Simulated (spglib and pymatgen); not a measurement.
Space group P6₃/mcm (No. 193); a = b = 6.9508 Å, c = 6.2239 Å, α = β = 90.00°, γ = 120.00°

```json
[
 {"atom": "Zr", "site": "2b", "symmetry": "-3.m", "x": "0.0000", "y": "0.0000", "z": "0.0000"},
 {"atom": "Br", "site": "6g", "symmetry": "m2m", "x": "0.3177", "y": "0.3177", "z": "0.7500"}
]
```

### Question
How many optical modes are there at Γ, of which symmetry, and which show in IR and Raman spectra?

### Answer
Point group 6/mmm, 8 atoms in the primitive cell, 24 modes. Γ = A1g + A2g + B2g + E1g + 2E2g + 2A2u + 2B1u + B2u + 3E1u + 2E2u. Acoustic: A2u + E1u. IR active: A2u + 2E1u. Raman active: A1g + E1g + 2E2g. Silent: A2g + B2g + 2B1u + B2u + 2E2u. (Labels as in phonopy's character tables, standard setting.)

### Question
Can this crystal be polar, piezoelectric or chiral, and how many independent tensor components has it?

### Answer
```
Property                                                                                Value
------------------------  -------------------------------------------------------------------
Point group                                                                             6/mmm
Centre of inversion                                                                       yes
Chiral (Sohncke) group                                                                     no
Spontaneous polarisation                                                            forbidden
Dielectric tensor                                       2 independent; non-zero ε11, ε22, ε33
Piezoelectric tensor                                                                 all zero
Elastic tensor            5 independent; non-zero C11, C12, C13, C22, C23, C33, C44, C55, C66
```

(Cartesian frame: a along x, b in the xy plane; Voigt indices.)

Coordinates from mp-23247 of the Materials Project (computed, not measured). (spglib and pymatgen; tolerance 0.01 Å.)
